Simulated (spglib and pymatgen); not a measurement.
**PrBe13 in Fm-3c**

Space group Fm-3c (No. 226); a = 10.341 Å, b = 10.341 Å, c = 10.341 Å, α = 90.00°, β = 90.00°, γ = 90.00°

```tsv
atom	site	symmetry	x	y	z
Pr	8a	432	0.2500	0.2500	0.2500
Be	8b	m-3.	0.0000	0.0000	0.0000
Be	96i	m..	0.0000	0.1128	0.1756
```

### Question
Do the factor-group analysis of the Γ-point phonons.

### Answer
Point group m-3m, 28 atoms in the primitive cell, 84 modes. Γ = 2A1g + 2A2g + 4Eg + 5T1g + 4T2g + A1u + A2u + 2Eu + 7T1u + 6T2u. Acoustic: T1u. IR active: 6T1u. Raman active: 2A1g + 4Eg + 4T2g. Silent: 2A2g + 5T1g + A1u + A2u + 2Eu + 6T2u. (Labels as in phonopy's character tables, standard setting.)

Coordinates from mp-1193529 of the Materials Project (computed, not measured). By spglib and pymatgen, symprec 0.01 Å.
